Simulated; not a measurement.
Reaction (SMILES): C[Si](N)(N)N -> N[Si](N)N + [CH3] (CH3) (the C-Si bond at the site shown breaks; other sites are not compared here)
Structures are relaxed separately at B3LYP-D3(BJ)/def2-TZVP, one conformer each, not searched for the lowest.

Property: bond dissociation energy (electronic energy difference), in kcal/mol. Cores are frozen in the correlated levels unless marked. Open shells are spin-unrestricted. Spin-orbit coupling is left out. No relativistic terms. Basis-set limits of correlation are two-point, X^-3; Hartree-Fock from the larger set. [CCSD(T)-MP2]/basis is that difference in the basis named.

Level to compare with: RI-MP2/CBS(cc-pV(T+d)Z,cc-pV(Q+d)Z)+[CCSD(T)-MP2]/cc-pV(T+d)Z, 99.6 kcal/mol. It is a level with limits of its own, and the differences hold the functionals' basis error too.

**Question.** Rank these functionals by how close they come to RI-MP2/CBS(cc-pV(T+d)Z,cc-pV(Q+d)Z)+[CCSD(T)-MP2]/cc-pV(T+d)Z, closest first: r2SCANh/def2-TZVPD; LC-wPBE/def2-TZVPD; wB97M-V/def2-TZVPD; B97M-V/def2-TZVPD.

**Answer.** wB97M-V/def2-TZVPD (range-separated hybrid meta-GGA with VV10, 99.9 kcal/mol, difference 0.3), B97M-V/def2-TZVPD (meta-GGA with VV10, 96.2 kcal/mol, difference -3.4), LC-wPBE/def2-TZVPD (range-separated hybrid, 94.3 kcal/mol, difference -5.3), r2SCANh/def2-TZVPD (hybrid meta-GGA, 89.9 kcal/mol, difference -9.7)
